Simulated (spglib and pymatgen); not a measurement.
**KYb(WO4)2 structure problem**

This cell was written in a non-standard basis with a shifted origin.

```xyz
24
Lattice="-4.9131 0.0000 5.6502 -4.9131 -10.8467 5.6502 5.6073 5.4234 0.0000" Properties=species:S:1:pos:R:3 pbc="T T T"
K      2.3797     2.3567     0.2090
K     -0.0769    -2.2777     3.0341
O      1.8328     1.1978     2.7635
O     -1.3806    -6.0218     6.9163
O      0.2620     1.5820     5.1514
O     -5.3288    -9.2647     6.5670
O     -0.6238    -1.1188     5.5886
O     -2.1946    -1.5030     7.9765
O     -2.8722    -1.5030     3.7419
O     -4.0650    -6.5754     7.4918
O     -4.4430    -1.1188     6.1298
O     -3.8371    -4.7460     9.7414
O     -3.4584    -4.1924     7.0517
O     -1.6084    -4.1924     4.6667
O     -6.1428    -4.7460     7.6272
O     -3.6862    -6.0218     4.8021
O     -5.9149    -6.5754     9.8768
O     -6.8996    -9.6489     8.9549
W     -4.9551    -5.3482     6.1333
W     -2.4986    -5.4196     3.3082
W     -0.1117    -5.3482     5.5851
W     -2.5682    -5.4196     8.4102
Yb    -4.9900    -8.3651     8.6843
Yb    -2.5334    -2.4027     5.8592
```

Q: Reduce this cell to its standard setting and name the space group.

A: Monoclinic, point group 2/m, Pearson symbol mS48; the primitive cell holds 24 atoms. Sites, in one of the equivalent choices of origin:

Space group C2/c (No. 15); a = 11.215 Å, b = 10.847 Å, c = 7.488 Å, α = 90.00°, β = 131.01°, γ = 90.00°

```json
[
 {"atom": "K", "site": "4e", "symmetry": "2", "x": "0.0000", "y": "0.7136", "z": "0.2500"},
 {"atom": "Yb", "site": "4e", "symmetry": "2", "x": "0.0000", "y": "0.2749", "z": "0.2500"},
 {"atom": "W", "site": "8f", "symmetry": "1", "x": "0.1947", "y": "0.0033", "z": "0.2015"},
 {"atom": "O", "site": "8f", "symmetry": "1", "x": "0.3152", "y": "0.4412", "z": "0.0629"},
 {"atom": "O", "site": "8f", "symmetry": "1", "x": "0.3056", "y": "0.1422", "z": "0.3753"},
 {"atom": "O", "site": "8f", "symmetry": "1", "x": "0.1493", "y": "0.3932", "z": "0.2021"},
 {"atom": "O", "site": "8f", "symmetry": "1", "x": "0.0100", "y": "0.1099", "z": "0.4610"}
]
```

Coordinates from mp-17870 of the Materials Project (computed, not measured). Analysis: spglib and pymatgen, 0.01 Å.
